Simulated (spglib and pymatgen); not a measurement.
This cell was written in a non-standard basis with a shifted origin.

```yaml
crystal:
  lattice:
    - [1.44708, 7.71076, 0.03507]
    - [-7.06889, -1.68911, -6.84006]
    - [-6.43358, -4.30142, -1.28759]
  atoms:
    - { symbol: Al, position: [0.13187, 0.31548, 0.87861] }
    - { symbol: Al, position: [0.66513, 0.01744, 0.37861] }
    - { symbol: Al, position: [0.66513, 0.51744, 0.87861] }
    - { symbol: Al, position: [0.56905, 0.31548, 0.31579] }
    - { symbol: Al, position: [0.19839, 0.71940, 0.87861] }
    - { symbol: Al, position: [0.76121, 0.71940, 0.44143] }
    - { symbol: Al, position: [0.19839, 0.28222, 0.31579] }
    - { symbol: Al, position: [0.13187, 0.75266, 0.44143] }
    - { symbol: Al, position: [0.16513, 0.51744, 0.37861] }
    - { symbol: Dy, position: [0.60042, 0.79980, 0.87861] }
    - { symbol: Dy, position: [0.72984, 0.23508, 0.87861] }
    - { symbol: Dy, position: [0.16513, 0.01744, 0.87861] }
```

**Question.** What is the symmetry of this crystal? Give space group, standard cell and sites.

**Answer.** Trigonal, point group -3m, Pearson symbol hR12; the primitive cell holds 12 atoms. Sites, in one of the equivalent choices of origin:

Space group R-3m, hexagonal axes (No. 166); a = 6.169 Å, b = 6.169 Å, c = 20.971 Å, α = 90.00°, β = 90.00°, γ = 120.00°

```tsv
atom	site	symmetry	x	y	z
Dy	3a	-3m	0.0000	0.0000	0.0000
Dy	6c	3m	0.0000	0.0000	0.2176
Al	9e	.2/m	0.0000	0.5000	0.0000
Al	18h	.m	0.1876	0.3752	0.1104
```

The structure is the DFT-relaxed one (GGA, GGA+U or r2SCAN) of Materials Project entry mp-1103088. By spglib and pymatgen, symprec 0.01 Å.
